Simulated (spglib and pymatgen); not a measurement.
```cif
data_I16Ta4
_chemical_formula_sum 'Ta4 I16'
_space_group_name_H-M_alt 'P-1'
_space_group_IT_number 2
_space_group_name_Hall '-P 1'
_cell_length_a 7.33164
_cell_length_b 10.86893
_cell_length_c 11.02047
_cell_angle_alpha 80.573
_cell_angle_beta 88.954
_cell_angle_gamma 74.940
loop_
_atom_site_label
_atom_site_type_symbol
_atom_site_symmetry_multiplicity
_atom_site_Wyckoff_symbol
_atom_site_fract_x
_atom_site_fract_y
_atom_site_fract_z
_atom_site_occupancy
Ta1 Ta 2 i 0.88680 0.09130 0.16330 1
Ta2 Ta 2 i 0.81370 0.32760 0.27710 1
I1 I 2 i 0.23560 0.94600 0.07340 1
I2 I 2 i 0.52400 0.24100 0.16930 1
I3 I 2 i 0.11630 0.09900 0.35420 1
I4 I 2 i 0.20340 0.11980 0.71950 1
I5 I 2 i 0.07170 0.45280 0.33320 1
I6 I 2 i 0.58280 0.56730 0.19180 1
I7 I 2 i 0.97370 0.31630 0.03410 1
I8 I 2 i 0.65970 0.29110 0.49640 1
```

Task: How many optical modes are there at Γ, of which symmetry, and which show in IR and Raman spectra?

Result: Point group -1, 20 atoms in the primitive cell, 60 modes. Γ = 30Ag + 30Au. Acoustic: 3Au. IR active: 27Au. Raman active: 30Ag. Silent: none. (Labels as in phonopy's character tables, standard setting.)

The structure is the DFT-relaxed one (GGA, GGA+U or r2SCAN) of Materials Project entry mp-567537. By spglib and pymatgen, symprec 0.01 Å.
